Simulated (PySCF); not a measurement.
Gas-phase reaction: 3 SiH₂F → 2 SiH₃F + F + Si

Energies from PySCF, thermal terms from the rigid-rotor harmonic-oscillator model, ideal gas at 1 bar. † marks an energy on the PBE0/def2-TZVP geometry and frequencies; other levels use their own. CCSD(T) freezes the core. 6-31G* has spherical d functions here. Open shells (unrestricted): SiH₂F (multiplicity 2), F (multiplicity 2, electronic degeneracy 6), Si (multiplicity 3, electronic degeneracy 9); the rest are closed-shell singlets. Spin-orbit splitting is ignored; it lowers the true energy and changes the entropy of F, Si. B3LYP is the form with VWN-RPA correlation. SiH₂F: computed as isolated molecules; such fragments, hydroxides, amides, oligomers or adducts are transient or little studied in the gas. CCSD(T) isn't extrapolated to the basis-set limit; its ΔH°(298 K) is 286.1 kJ in def2-SVP and 336.0 kJ in def2-TZVPP. The harmonic model lacks anharmonicity and excited electronic states, which grow with temperature; levels with a mode under 35 cm⁻¹ are left out.

ΔH° and ΔS° at 298 K: B3LYP/6-31G* 345 kJ, 56 J/K; B3LYP/def2-TZVP† 371 kJ, 56 J/K; CCSD(T)/def2-TZVPP† 336 kJ, 56 J/K.

Problem. With the heat capacities included, give log10 K (1 bar) at 500, 1000, 1800, 2000, 2500 K from B3LYP/6-31G*, B3LYP/def2-TZVP†, CCSD(T)/def2-TZVPP†.

Solution. 
| T (K) | B3LYP/6-31G* | B3LYP/def2-TZVP† | CCSD(T)/def2-TZVPP† |
|---|---|---|---|
| 500 | -33.1 | -35.7 | -32.1 |
| 1000 | -15.0 | -16.3 | -14.5 |
| 1800 | -6.8 | -7.5 | -6.5 |
| 2000 | -5.8 | -6.4 | -5.5 |
| 2500 | -3.9 | -4.4 | -3.7 |
